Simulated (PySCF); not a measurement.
Gas-phase reaction: 2 AlCl₂NH₂ ⇌ 2 AlH + N₂H₂ + 4 Cl

Computed with PySCF and rigid-rotor harmonic-oscillator thermochemistry at 1 bar. † marks an energy on the PBE0/def2-TZVP geometry and frequencies; other levels use their own. CCSD(T) freezes the core. Open shells (unrestricted): Cl (multiplicity 2); the rest are closed-shell singlets. Spin-orbit splitting is ignored; it lowers the true energy and changes the entropy of Cl. AlCl₂NH₂: computed as isolated molecules; such fragments, hydroxides, amides, oligomers or adducts are transient or little studied in the gas. CCSD(T) isn't extrapolated to the basis-set limit.

PBE0/def2-TZVP gives ΔH°(298 K) = 2158 kJ.

### Question
What do CCSD(T)/def2-SVP†, HF/def2-TZVP†, BLYP/def2-TZVP† give?

### Answer
CCSD(T)/def2-SVP†: 1991 kJ; HF/def2-TZVP†: 1829 kJ; BLYP/def2-TZVP†: 2014 kJ. For scale, ΔH°(298 K) is 2158 kJ at this level, 2167 kJ at ωB97M-V/def2-TZVP†, and runs from 1749 to 2394 kJ over the 20 levels computed († marks an energy on the PBE0/def2-TZVP geometry).
